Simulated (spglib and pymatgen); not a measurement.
```cif
data_Ba12Bi4O36Te6
_chemical_formula_sum 'Ba12 Bi4 Te6 O36'
_space_group_name_H-M_alt 'Immm'
_space_group_IT_number 71
_space_group_name_Hall '-I 2 2'
_cell_length_a 6.06877
_cell_length_b 8.63359
_cell_length_c 18.25231
_cell_angle_alpha 90.000
_cell_angle_beta 90.000
_cell_angle_gamma 90.000
loop_
_space_group_symop_operation_xyz
  'x, y, z'
  '-x, -y, -z'
  '-x, -y, z'
  'x, y, -z'
  'x, -y, -z'
  '-x, y, z'
  '-x, y, -z'
  'x, -y, z'
  'x+1/2, y+1/2, z+1/2'
  '-x+1/2, -y+1/2, -z+1/2'
  '-x+1/2, -y+1/2, z+1/2'
  'x+1/2, y+1/2, -z+1/2'
  'x+1/2, -y+1/2, -z+1/2'
  '-x+1/2, y+1/2, z+1/2'
  '-x+1/2, y+1/2, -z+1/2'
  'x+1/2, -y+1/2, z+1/2'
loop_
_atom_site_label
_atom_site_type_symbol
_atom_site_symmetry_multiplicity
_atom_site_Wyckoff_symbol
_atom_site_fract_x
_atom_site_fract_y
_atom_site_fract_z
_atom_site_occupancy
Ba1 Ba 4 h 0.50000 0.22130 0.00000 1
Ba2 Ba 8 l 0.00000 0.23330 0.15420 1
Bi1 Bi 4 i 0.00000 0.00000 0.33410 1
Te1 Te 2 d 0.00000 0.50000 0.00000 1
Te2 Te 4 j 0.50000 0.00000 0.16880 1
O1 O 4 g 0.00000 0.27830 0.00000 1
O2 O 8 l 0.00000 0.26930 0.33140 1
O3 O 8 m 0.26940 0.00000 0.42240 1
O4 O 8 m 0.27030 0.00000 0.24480 1
O5 O 8 m 0.27430 0.00000 0.09420 1
```

**Question.** Treat the ions as point charges Ba +2, Bi +3, Te +6, O -2: what are the Madelung potentials and the lattice sum per formula unit?

**Answer.** Ewald energy -1155.66 eV per Ba6Bi2(TeO6)3 (-111504 kJ/mol). Potentials: Ba (4h) -18.96 V, Ba (8l) -18.03 V, Bi (4i) -30.69 V, Te (2d) -59.41 V, Te (4j) -59.12 V, O (4g) 21.26 V, O (8l) 24.33 V, O (8m at 0.269, 0.000, 0.422) 24.19 V, O (8m at 0.270, 0.000, 0.245) 24.75 V, O (8m at 0.274, 0.000, 0.094) 21.24 V (zero of potential: the cell average). This is the point-charge term alone, without repulsion, polarisation or covalency.

Structure: Materials Project mp-1228122, relaxed with DFT. (spglib and pymatgen; tolerance 0.01 Å.)
